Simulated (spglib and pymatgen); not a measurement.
```cif
data_La2Ni6Rh4
_chemical_formula_sum 'La2 Ni6 Rh4'
_space_group_name_H-M_alt 'Cmmm'
_space_group_IT_number 65
_space_group_name_Hall '-C 2 2'
_cell_length_a 5.31218
_cell_length_b 8.64978
_cell_length_c 3.98706
_cell_angle_alpha 90.000
_cell_angle_beta 90.000
_cell_angle_gamma 90.000
loop_
_space_group_symop_operation_xyz
  'x, y, z'
  '-x, -y, -z'
  '-x, -y, z'
  'x, y, -z'
  'x, -y, -z'
  '-x, y, z'
  '-x, y, -z'
  'x, -y, z'
  'x+1/2, y+1/2, z'
  '-x+1/2, -y+1/2, -z'
  '-x+1/2, -y+1/2, z'
  'x+1/2, y+1/2, -z'
  'x+1/2, -y+1/2, -z'
  '-x+1/2, y+1/2, z'
  '-x+1/2, y+1/2, -z'
  'x+1/2, -y+1/2, z'
loop_
_atom_site_label
_atom_site_type_symbol
_atom_site_symmetry_multiplicity
_atom_site_Wyckoff_symbol
_atom_site_fract_x
_atom_site_fract_y
_atom_site_fract_z
_atom_site_occupancy
La1 La 2 b 0.00000 0.50000 0.00000 1
Ni1 Ni 4 i 0.00000 0.15586 0.00000 1
Ni2 Ni 2 d 0.50000 0.50000 0.50000 1
Rh1 Rh 4 f 0.25000 0.25000 0.50000 1
```

Question: Decompose the zone-centre vibrations into irreducible representations and say which are IR or Raman active.

Answer: Point group mmm, 6 atoms in the primitive cell, 18 modes. Γ = Ag + B1g + B3g + Au + 4B1u + 5B2u + 5B3u. Acoustic: B1u + B2u + B3u. IR active: 3B1u + 4B2u + 4B3u. Raman active: Ag + B1g + B3g. Silent: Au. (Labels as in phonopy's character tables, standard setting.)

Question: Can this crystal be polar, piezoelectric or chiral, and how many independent tensor components has it?

Answer: 
| Item | Value |
|---|---|
| Point group | mmm |
| Centre of inversion | yes |
| Chiral (Sohncke) group | no |
| Spontaneous polarisation | forbidden |
| Dielectric tensor | 3 independent; non-zero ε11, ε22, ε33 |
| Piezoelectric tensor | all zero |
| Elastic tensor | 9 independent; non-zero C11, C12, C13, C22, C23, C33, C44, C55, C66 |

(Cartesian frame: a along x, b in the xy plane; Voigt indices.)

Coordinates from mp-1222896 of the Materials Project (computed, not measured). Analysis: spglib and pymatgen, 0.01 Å.
